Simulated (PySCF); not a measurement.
Gas-phase reaction: NH3 + 2 GaCl = GaCl2NH2 + GaH

Method: PySCF energies plus ideal-gas RRHO corrections (1 bar). † marks an energy on the PBE0/def2-TZVP geometry and frequencies; other levels use their own. CCSD(T) freezes the core. 6-31G* has spherical d functions here. All species are closed-shell singlets. B3LYP is the form with VWN-RPA correlation. Ga: all electrons, no relativistic terms. GaCl2NH2, GaH: computed as isolated molecules; such fragments, hydroxides, amides, oligomers or adducts are transient or little studied in the gas. CCSD(T) isn't extrapolated to the basis-set limit; its ΔH°(298 K) is 26.6 kJ in def2-SVP and 35.2 kJ in def2-TZVPP. The harmonic model lacks anharmonicity and excited electronic states, which grow with temperature; levels with a mode under 35 cm⁻¹ are left out. Soft modes under 120 cm⁻¹ make the harmonic entropy rough for GaCl2NH2. Warning, point group unlike the PBE0 one: GaCl2NH2 (B3LYP/6-31G*, PBE/def2-SVP).

```csv
level,"ΔE electronic, kJ","ΔH°(298 K), kJ","ΔS°(298 K), J/K","ΔG°(2500 K), kJ"
B3LYP/6-31G*,107,94,-131,364
B3LYP/def2-TZVP†,101,88,-125,344
BLYP/def2-TZVP†,121,108,-125,364
CCSD(T)/def2-TZVPP†,48,35,-125,291
HF/6-31G*,71,56,-138,346
HF/def2-TZVP†,61,48,-125,304
PBE/def2-SVP,75,62,-127,323
PBE/def2-TZVP†,90,77,-125,333
PBE0/def2-QZVP†,74,60,-125,316
```
ΔH° is lowest at CCSD(T)/def2-TZVPP† and highest at BLYP/def2-TZVP†. No reference value is set beside these.
